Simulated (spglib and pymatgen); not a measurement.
LiSmS2: a form to analyse

A powder of LiSmS2 is trigonal.

Simulated powder pattern, Cu Kα, λ = 1.54184 Å (kinematic, ideal powder, no thermal factors, no anomalous dispersion; the 18 strongest lines at most, above 1 %, up to 2θ = 90°):

| 2θ (°) | I/Imax (%) |
|---|---|
| 14.35 | 93 |
| 26.18 | 73 |
| 27.50 | 23 |
| 32.28 | 100 |
| 35.49 | 35 |
| 43.03 | 18 |
| 45.36 | 38 |
| 47.24 | 33 |
| 47.82 | 28 |
| 53.12 | 10 |
| 54.70 | 7.9 |
| 56.76 | 19 |
| 65.05 | 12 |
| 67.56 | 11 |
| 72.37 | 8.3 |
| 75.48 | 16 |
| 78.26 | 15 |
| 85.16 | 12 |

Q: Index the lines and give the lattice centring and cell parameters.

A: Centring R, a = b = 3.999 Å, c = 18.515 Å, α = β = 90.00°, γ = 120.00°. Lines: 14.35° (0003), 26.18° (1 0 -1 1), 27.50° (0 1 -1 2), 32.28° (1 0 -1 4), 35.49° (0 1 -1 5), 43.03° (1 0 -1 7), 45.36° (1 1 -2 0), 47.24° (0 1 -1 8), 47.82° (1 1 -2 3), 53.12° (0 2 -2 1), 54.70° (1 1 -2 6), 56.76° (0 2 -2 4), 65.05° (1 1 -2 9), 67.56° (2 0 -2 8), 72.37° (2 1 -3 1), 75.48° (2 1 -3 4), 78.26° (1 1 -2 12), 85.16° (1 2 -3 8). The structure behind the pattern has space group R-3m, hexagonal axes (No. 166); the lines alone need not fix it.

Coordinates from mp-1222296 of the Materials Project (computed, not measured). Worked out with spglib and pymatgen to 0.01 Å.
